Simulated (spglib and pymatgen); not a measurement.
```cif
data_Mo4O16Rb8
_chemical_formula_sum 'Rb8 Mo4 O16'
_space_group_name_H-M_alt 'C2/m'
_space_group_IT_number 12
_space_group_name_Hall '-C 2y'
_cell_length_a 12.82933
_cell_length_b 6.22340
_cell_length_c 7.86456
_cell_angle_alpha 90.000
_cell_angle_beta 115.867
_cell_angle_gamma 90.000
loop_
_atom_site_label
_atom_site_type_symbol
_atom_site_symmetry_multiplicity
_atom_site_Wyckoff_symbol
_atom_site_fract_x
_atom_site_fract_y
_atom_site_fract_z
_atom_site_occupancy
Rb1 Rb 4 i 0.15470 0.00000 0.74653 1
Rb2 Rb 4 i 0.01200 0.50000 0.23807 1
Mo1 Mo 4 i 0.17513 0.00000 0.22322 1
O1 O 8 j 0.14202 0.23176 0.07919 1
O2 O 4 i 0.32632 0.00000 0.37170 1
O3 O 4 i 0.09264 0.00000 0.35462 1
```

**Question.** With the formal charges Rb +1, Mo +6, O -2, give the electrostatic site potentials and the Ewald energy per formula unit.

**Answer.** Ewald energy -289.32 eV per Rb2MoO4 (-27915 kJ/mol). Potentials: Rb (4i at 0.155, 0.000, 0.747) -10.72 V, Rb (4i at 0.012, 0.500, 0.238) -11.64 V, Mo (4i) -57.35 V, O (8j) 26.55 V, O (4i at 0.326, 0.000, 0.372) 26.35 V, O (4i at 0.093, 0.000, 0.355) 26.63 V (zero of potential: the cell average). This is the point-charge term alone, without repulsion, polarisation or covalency.

Coordinates from mp-19212 of the Materials Project (computed, not measured). By spglib and pymatgen, symprec 0.01 Å.
